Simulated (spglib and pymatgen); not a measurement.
Simulated powder pattern, Cu Kα, λ = 1.54184 Å (kinematic, ideal powder, no thermal factors, no anomalous dispersion; the 14 strongest lines at most, above 1 %, up to 2θ = 90°):

| 2θ (°) | I/Imax (%) |
|---|---|
| 25.85 | 12 |
| 31.06 | 20 |
| 33.08 | 100 |
| 34.31 | 23 |
| 46.95 | 17 |
| 48.01 | 14 |
| 50.66 | 7.8 |
| 52.18 | 9.3 |
| 56.55 | 8.4 |
| 58.29 | 8.6 |
| 60.33 | 11 |
| 60.67 | 21 |
| 69.41 | 8.3 |
| 79.86 | 8.3 |

### Question
To which candidate does the pattern belong?
A) YRhO3, Pnma (No. 62), a = 5.7587 Å, b = 7.5805 Å, c = 5.2268 Å, α = β = γ = 90.00°
B) Y2(B2Rh3)3, P6/mmm (No. 191), a = b = 5.5738 Å, c = 8.5200 Å, α = β = 90.00°, γ = 120.00°
C) YCrO3, Pnma (No. 62), a = 5.5396 Å, b = 7.5499 Å, c = 5.2454 Å, α = β = γ = 90.00°
D) Y4Si5Rh9, R-3m, hexagonal axes (No. 166), a = b = 5.5112 Å, c = 33.4849 Å, α = β = 90.00°, γ = 120.00°

### Answer
A, YRhO3, Pnma (No. 62), a = 5.7587 Å, b = 7.5805 Å, c = 5.2268 Å, α = β = γ = 90.00°

Other candidates: YCrO3, DFT-relaxed, Materials Project mp-18725; Y2(B2Rh3)3, DFT-relaxed, Materials Project mp-1216181; Y4Si5Rh9, DFT-relaxed, Materials Project mp-569280.

Coordinates from mp-1207629 of the Materials Project (computed, not measured). By spglib and pymatgen, symprec 0.01 Å.
